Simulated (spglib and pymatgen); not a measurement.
```
CrB2
1.0
    2.95929     0.00000     0.00000
   -1.47964     2.56282     0.00000
    0.00000     0.00000     3.03187
Cr B
1 2
Direct
  0.00000   0.00000   0.00000
  0.66667   0.33333   0.50000
  0.33333   0.66667   0.50000
```

Problem. Compute the reciprocal basis b1, b2, b3 (a_i·b_j = 2π δ_ij).

Solution. rows in 1/Å:
```
2.1232  1.2258  0.0000
0.0000  2.4517  0.0000
0.0000  0.0000  2.0724
```

Zone volume 10.79 Å⁻³.

Problem. Reduce the Γ-centred 12×12×8 Monkhorst–Pack mesh by symmetry and time reversal: how many points are left?

Solution. 95 of 1152.

Problem. Give a standard band path and its points in this reciprocal basis.

Solution. One answer among several that fit: the path of Hinuma et al. (seekpath, lattice type hP2): Γ–M, M–K, K–Γ, Γ–A, A–L, L–H, H–A, L–M, H–K.

```json
[
 {"point": "Γ", "k1": "0.0000", "k2": "0.0000", "k3": "0.0000"},
 {"point": "M", "k1": "0.5000", "k2": "0.0000", "k3": "0.0000"},
 {"point": "K", "k1": "0.3333", "k2": "0.3333", "k3": "0.0000"},
 {"point": "A", "k1": "0.0000", "k2": "0.0000", "k3": "0.5000"},
 {"point": "L", "k1": "0.5000", "k2": "0.0000", "k3": "0.5000"},
 {"point": "H", "k1": "0.3333", "k2": "0.3333", "k3": "0.5000"}
]
```

Coordinates from mp-374 of the Materials Project (computed, not measured). Worked out with spglib and pymatgen to 0.01 Å.
